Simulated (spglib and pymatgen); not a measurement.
Space group P6₃/mmc (No. 194); a = b = 8.115 Å, c = 7.207 Å, α = β = 90.00°, γ = 120.00°

```csv
atom,site,symmetry,x,y,z
Cs,6h,mm2,0.1554,0.3108,0.2500
I,2d,-6m2,0.6667,0.3333,0.2500
O,2a,-3m.,0.0000,0.0000,0.0000
```

List all atoms of the conventional cell.

10 atoms, in fractional coordinates:

```
atom       x       y       z
----  ------  ------  ------
Cs    0.1554  0.3108  0.2500
Cs    0.1554  0.8446  0.2500
Cs    0.3108  0.1554  0.7500
Cs    0.6892  0.8446  0.2500
Cs    0.8446  0.1554  0.7500
Cs    0.8446  0.6892  0.7500
I     0.3333  0.6667  0.7500
I     0.6667  0.3333  0.2500
O     0.0000  0.0000  0.0000
O     0.0000  0.0000  0.5000
```

Structure: Materials Project mp-1206444, relaxed with DFT. By spglib and pymatgen, symprec 0.01 Å.
